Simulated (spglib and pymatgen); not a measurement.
The cell below is in an arbitrary setting: basis, origin, orientation and order of atoms are not standard.

```
CELL_PARAMETERS angstrom
     -1.12939   -15.27000    -4.05649
     -4.15518    -7.57115    -4.08042
      8.41119    -2.63110    -3.68332
ATOMIC_POSITIONS crystal
  Bi 0.09461 0.51193 0.90502
  Bi 0.34461 0.51193 0.53002
  Bi 0.59461 0.76193 0.15502
  Bi 0.84461 0.13693 0.40502
  Bi 0.84461 0.63693 0.65502
  Bi 0.34461 0.76193 0.03002
  Sm 0.20119 0.03035 0.78002
  Sm 0.98803 0.74351 0.63660
  Sm 0.48803 0.24351 0.13660
  Sm 0.20119 0.67377 0.92344
  Sm 0.98803 0.60009 0.28002
  Sm 0.70119 0.53035 0.78002
  Sm 0.70119 0.67377 0.42344
  Sm 0.48803 0.60009 0.28002
```

Problem. What is the symmetry of this crystal? Give space group, standard cell and sites.

Solution. Cubic, point group -43m, Pearson symbol cI28; the primitive cell holds 14 atoms. Sites, in one of the equivalent choices of origin:

Space group I-43d (No. 220); a = b = c = 9.5518 Å, α = β = γ = 90.00°

```json
[
 {"atom": "Sm", "site": "16c", "symmetry": ".3.", "x": "0.1783", "y": "0.1783", "z": "0.1783"},
 {"atom": "Bi", "site": "12b", "symmetry": "-4..", "x": "0.1250", "y": "0.5000", "z": "0.2500"}
]
```

The structure is the DFT-relaxed one (GGA, GGA+U or r2SCAN) of Materials Project entry mp-23283. By spglib and pymatgen, symprec 0.01 Å.
